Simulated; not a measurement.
Unnamed-code run on KZnF3 (P4mm, 5 atoms in the cell): self-consistent single point.

Method: PBE (plane waves, PAW; the unnamed code).

The change in words: lattice scaled by 0.98; kpoints.mp_grid.grid: 6 6 6 → 9 9 9. Reference geometry:
```
CELL_PARAMETERS angstrom
      4.06215     0.00000     0.00000
      0.00000     4.06215     0.00000
      0.00000     0.00000     4.06215
ATOMIC_POSITIONS crystal
  K  0.00000 0.00000 0.01231
  Zn 0.50000 0.50000 0.50000
  F  0.50000 0.00000 0.50000
  F  0.00000 0.50000 0.50000
  F  0.50000 0.50000 0.00000
```

Reference input (self-consistent single point, DFT, PBE, plane waves, default PAW files): basis.ecutwfc = 420 eV; kpoints.mp_grid.grid = 6 6 6; hamiltonian.xc = pbe; hamiltonian.pseudopotentials = {kind: paw} (the program's default PAW files); scf.occupations.method = fermi_dirac; scf.occupations.width = 0.01 eV. This run's input differs from it in these lines:

Input for the unnamed code:
```diff
@@ -2,5 +2,5 @@
   lattice:
-    - [4.062150, 0.000000, 0.000000]
-    - [0.000000, 4.062150, 0.000000]
-    - [0.000000, 0.000000, 4.062150]
+    - [3.980907, 0.000000, 0.000000]
+    - [0.000000, 3.980907, 0.000000]
+    - [0.000000, 0.000000, 3.980907]
   atoms:
@@ -15,3 +15,3 @@
   mp_grid:
-    grid: [6, 6, 6]
+    grid: [9, 9, 9]
 hamiltonian:
```

Log, with long lists cut:

```
SCF iter   1: F=—  HF=-7286.107780 eV  |F-HF|=—  |Δ(HF+E_count)|=         —  Δρ=5.55e-4  dr2=8.89e-5  ethr=1.77e-3  ⟨swp⟩=6.6  Hψ=9713  notcnv=0
all-band conjugate gradients solve this SCF's bands
preconditioner: auto → Resta (q_TF=auto, 2.549 Å⁻¹)
SCF iter   2: F=—  HF=-7286.107579 eV  |F-HF|=—  |Δ(HF+E_count)|=   2.01e-4  Δρ=3.30e-4  dr2=5.68e-5  ethr=2.12e-7  ⟨swp⟩=2.3  Hψ=4578  notcnv=0  defer=59
SCF iter   3: F=—  HF=-7286.107697 eV  |F-HF|=—  |Δ(HF+E_count)|=   1.18e-4  Δρ=2.16e-4  dr2=1.52e-5  ethr=1.35e-7  ⟨swp⟩=2.0  Hψ=3581  notcnv=0  defer=59
SCF iter   4: F=—  HF=-7286.107705 eV  |F-HF|=—  |Δ(HF+E_count)|=   7.68e-6  Δρ=7.45e-5  dr2=2.26e-6  ethr=3.61e-8  ⟨swp⟩=2.2  Hψ=3175  notcnv=0  defer=59
SCF iter   5: F=—  HF=-7286.107705 eV  |F-HF|=—  |Δ(HF+E_count)|=   4.47e-7  Δρ=1.97e-5  dr2=1.82e-7  ethr=5.38e-9  ⟨swp⟩=2.0  Hψ=3012  notcnv=0  defer=59
SCF iter   6: F=-7286.107705 eV  HF=-7286.107705 eV  |F-HF|=6.15e-8  |Δ(HF+E_count)|=   1.12e-7  Δρ=1.20e-5  dr2=5.48e-8  ethr=2.38e-10  ⟨swp⟩=7.0  Hψ=8252  notcnv=0
SCF 1 converged in 6 iterations: F = -7286.107705 eV  dr2 = 5.48e-8
Free energy (F): -7286.107705 eV
Internal energy: -7286.107705 eV  (E = F + TS)
E sigma→0 (E₀):  -7286.107705 eV
Fermi energy:    7.021398 eV
--- Forces (eV/Å), atoms counted from 1 ---
  atom   1  K     -0.00000000     0.00000000    -0.11888486
  atom   2  Zn     0.00000000     0.00000000     0.05578354
  atom   3  F      0.00000000     0.00000000     0.02682084
  atom   4  F      0.00000000     0.00000000     0.02682084
  atom   5  F      0.00000000     0.00000000     0.00943611
--- Stress (GPa, compression-positive) ---
        9.818867       0.000000      -0.000000
        0.000000       9.818867       0.000000
       -0.000000       0.000000       9.811384
  P = ⅓ Tr σ = 9.8164 GPa (98.164 kbar)
  The stress holds the Pulay correction. Without it, at fixed plane waves, as pw.x and ABINIT print it: P = 9.1695 GPa
```

The run converged in 6 iterations. Against the reference run the free energy rises by 32.7 meV/atom, the pressure goes from 3.78 to 9.82 GPa, the largest force goes from 0.092 to 0.119 eV/Å and the gap on the mesh goes from 3.839 to 4.076 eV.

The starting cell has typed, rounded lattice constants, without a prior relaxation at this level. Its lattice was rescaled by up to half a per cent. One atom was moved a little off its site on purpose. For this run, on top of that: lattice scaled by 0.98. With a pressure of about 10 GPa the cell is away from its equilibrium volume at this level. The unnamed code's pressure includes its estimate of the finite-basis (Pulay) stress. Without the estimate this run gives 9.17 GPa. Another mesh or the band path of this cell gives a smaller gap, so this value is not converged in the mesh.
